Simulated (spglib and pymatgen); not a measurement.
Film: ScTe, P6₃/mmc (No. 194), a = b = 4.1424 Å, c = 13.7389 Å, α = β = 90.00°, γ = 120.00°.

Substrate: Si, Fd-3m, origin choice 1 (No. 227), a = b = c = 5.4437 Å, α = β = γ = 90.00°; face (111).

Problem. Find a small coincidence cell for low-index faces of ScTe on Si (111), and its misfit.

Solution. One answer among several that fit: lattice matching after Zur and McGill, cells up to 250 Å², about 3 % in length and 1 % in angle, strain as put on the film; geometry alone, chemistry at the interface ignored.

| film face | film meshes | substrate meshes | area (Å²) | side 1 (Å) | side 2 (Å) | angle (°) | strain 1 (%) | strain 2 (%) |
|---|---|---|---|---|---|---|---|---|
| (001) | 13 | 16 | 205.3 | 15.40 | 15.40 | 60.0 | +3.1 | +3.1 |
| (100) | none | – | – | – | – | – | – | – |
| (110) | none | – | – | – | – | – | – | – |
| (101) | none | – | – | – | – | – | – | – |

Si: Coordinates from mp-149 of the Materials Project (computed, not measured).

Structure: Materials Project mp-1079832, relaxed with DFT. Analysis: spglib and pymatgen, 0.01 Å.
